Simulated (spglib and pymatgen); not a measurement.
Space group Pnma (No. 62); a = 21.5301 Å, b = 4.4458 Å, c = 7.6338 Å, α = 90.00°, β = 90.00°, γ = 90.00°

| atom | site | symmetry | x | y | z |
|---|---|---|---|---|---|
| Sm | 4c | .m. | 0.1670 | 0.7500 | 0.2093 |
| Sm | 4c | .m. | 0.1660 | 0.2500 | 0.7909 |
| Sm | 4c | .m. | 0.0012 | 0.2500 | 0.7167 |
| Ge | 4c | .m. | 0.0729 | 0.2500 | 0.0915 |
| Ge | 4c | .m. | 0.2690 | 0.2500 | 0.0863 |
| Ge | 4c | .m. | 0.3973 | 0.2500 | 0.0875 |
| Pd | 4c | .m. | 0.2373 | 0.2500 | 0.4177 |
| Pd | 4c | .m. | 0.4359 | 0.2500 | 0.4170 |
| Pd | 4c | .m. | 0.0936 | 0.2500 | 0.4217 |

Q: List the strongest reflections for Co Kα radiation (λ = 1.79026 Å).

A: Simulated powder pattern, Co Kα, λ = 1.79026 Å (kinematic, ideal powder, no thermal factors, no anomalous dispersion; the 30 strongest lines at most, above 1 %, up to 2θ = 90°):

```json
[
 {"2θ (°)": "26.95", "I/Imax (%)": "6.9", "hkl": "(011)"},
 {"2θ (°)": "27.13", "I/Imax (%)": "2.2", "hkl": "(002)"},
 {"2θ (°)": "36.39", "I/Imax (%)": "2.9", "hkl": "(511)"},
 {"2θ (°)": "38.94", "I/Imax (%)": "28", "hkl": "(312)"},
 {"2θ (°)": "39.92", "I/Imax (%)": "100", "hkl": "(611)"},
 {"2θ (°)": "40.04", "I/Imax (%)": "43", "hkl": "(602)"},
 {"2θ (°)": "43.83", "I/Imax (%)": "7.4", "hkl": "(303)"},
 {"2θ (°)": "46.17", "I/Imax (%)": "15", "hkl": "(901)"},
 {"2θ (°)": "47.49", "I/Imax (%)": "34", "hkl": "(020)"},
 {"2θ (°)": "47.82", "I/Imax (%)": "53", "hkl": "(013)"},
 {"2θ (°)": "59.86", "I/Imax (%)": "7.9", "hkl": "(12 0 0)"},
 {"2θ (°)": "61.80", "I/Imax (%)": "2.9", "hkl": "(903)"},
 {"2θ (°)": "63.40", "I/Imax (%)": "3.4", "hkl": "(314)"},
 {"2θ (°)": "63.82", "I/Imax (%)": "22", "hkl": "(622)"},
 {"2θ (°)": "64.18", "I/Imax (%)": "6.8", "hkl": "(604)"},
 {"2θ (°)": "66.60", "I/Imax (%)": "4.4", "hkl": "(323)"},
 {"2θ (°)": "66.82", "I/Imax (%)": "5.3", "hkl": "(12 1 1)"},
 {"2θ (°)": "68.40", "I/Imax (%)": "9.6", "hkl": "(921)"},
 {"2θ (°)": "73.66", "I/Imax (%)": "5.8", "hkl": "(305)"},
 {"2θ (°)": "78.53", "I/Imax (%)": "16", "hkl": "(914)"},
 {"2θ (°)": "79.75", "I/Imax (%)": "7.0", "hkl": "(12 2 0)"},
 {"2θ (°)": "80.00", "I/Imax (%)": "9.6", "hkl": "(12 1 3)"},
 {"2θ (°)": "81.48", "I/Imax (%)": "2.8", "hkl": "(923)"},
 {"2θ (°)": "82.58", "I/Imax (%)": "3.3", "hkl": "(332)"},
 {"2θ (°)": "83.20", "I/Imax (%)": "13", "hkl": "(631)"},
 {"2θ (°)": "83.61", "I/Imax (%)": "6.7", "hkl": "(624)"},
 {"2θ (°)": "83.86", "I/Imax (%)": "3.9", "hkl": "(615)"},
 {"2θ (°)": "86.11", "I/Imax (%)": "2.2", "hkl": "(12 2 2)"},
 {"2θ (°)": "88.22", "I/Imax (%)": "10", "hkl": "(15 1 2)"},
 {"2θ (°)": "88.69", "I/Imax (%)": "9.6", "hkl": "(033)"}
]
```

The structure is the DFT-relaxed one (GGA, GGA+U or r2SCAN) of Materials Project entry mp-1208689. By spglib and pymatgen, symprec 0.01 Å.
